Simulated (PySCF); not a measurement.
Gas-phase reaction: 2 SiCl2 + SiH2Cl + HCl = 3 SiHCl2

Method: PySCF energies plus ideal-gas RRHO corrections (1 bar). † marks an energy on the PBE0/def2-TZVP geometry and frequencies. MP2 freezes the core. Open shells (unrestricted): SiH2Cl (multiplicity 2), SiHCl2 (multiplicity 2); the rest are closed-shell singlets. SiH2Cl, SiHCl2: computed as isolated molecules; such fragments, hydroxides, amides, oligomers or adducts are transient or little studied in the gas. MP2 isn't extrapolated to the basis-set limit.

LDA/def2-TZVP† gives ΔH°(298 K) = -70 kJ.

Problem. What do MP2/def2-SVP†, PBE0/def2-QZVP†, ωB97M-V/def2-TZVP† give?

Solution. MP2/def2-SVP†: -65 kJ; PBE0/def2-QZVP†: -79 kJ; ωB97M-V/def2-TZVP†: -31 kJ. For scale, ΔH°(298 K) is -70 kJ at this level, -31 kJ at ωB97M-V/def2-TZVP†, and runs from -130 to -21 kJ over the 20 levels computed.
